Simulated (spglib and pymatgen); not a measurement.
# CeSi₃N₅ in P2₁2₁2₁

Space group P2₁2₁2₁ (No. 19); a = 4.7939 Å, b = 7.8338 Å, c = 11.2510 Å, α = β = γ = 90.00°

| atom | site | symmetry | x | y | z |
|---|---|---|---|---|---|
| Ce | 4a | 1 | 0.5008 | 0.0590 | 0.1697 |
| Si | 4a | 1 | 0.0221 | 0.0327 | 0.9588 |
| Si | 4a | 1 | 0.0133 | 0.3380 | 0.1606 |
| Si | 4a | 1 | 0.0172 | 0.2067 | 0.4168 |
| N | 4a | 1 | 0.1643 | 0.2938 | 0.2945 |
| N | 4a | 1 | 0.1703 | 0.1101 | 0.8321 |
| N | 4a | 1 | 0.1832 | 0.5182 | 0.0928 |
| N | 4a | 1 | 0.2983 | 0.1503 | 0.5096 |
| N | 4a | 1 | 0.0453 | 0.1583 | 0.0789 |

**Question.** List all atoms of the conventional cell.

**Answer.** 36 atoms, in fractional coordinates:

```
atom       x       y       z
----  ------  ------  ------
Ce    0.0008  0.4410  0.8303
Ce    0.4992  0.5590  0.3303
Ce    0.5008  0.0590  0.1697
Ce    0.9992  0.9410  0.6697
Si    0.0221  0.0327  0.9588
Si    0.4779  0.9673  0.4588
Si    0.5221  0.4673  0.0412
Si    0.9779  0.5327  0.5412
Si    0.0133  0.3380  0.1606
Si    0.4867  0.6620  0.6606
Si    0.5133  0.1620  0.8394
Si    0.9867  0.8380  0.3394
Si    0.0172  0.2067  0.4168
Si    0.4828  0.7933  0.9168
Si    0.5172  0.2933  0.5832
Si    0.9828  0.7067  0.0832
N     0.1643  0.2938  0.2945
N     0.3357  0.7062  0.7945
N     0.6643  0.2062  0.7055
N     0.8357  0.7938  0.2055
N     0.1703  0.1101  0.8321
N     0.3297  0.8899  0.3321
N     0.6703  0.3899  0.1679
N     0.8297  0.6101  0.6679
N     0.1832  0.5182  0.0928
N     0.3168  0.4818  0.5928
N     0.6832  0.9818  0.9072
N     0.8168  0.0182  0.4072
N     0.2017  0.8497  0.0096
N     0.2983  0.1503  0.5096
N     0.7017  0.6503  0.9904
N     0.7983  0.3497  0.4904
N     0.0453  0.1583  0.0789
N     0.4547  0.8417  0.5789
N     0.5453  0.3417  0.9211
N     0.9547  0.6583  0.4211
```

The structure is the DFT-relaxed one (GGA, GGA+U or r2SCAN) of Materials Project entry mp-29466. Worked out with spglib and pymatgen to 0.01 Å.
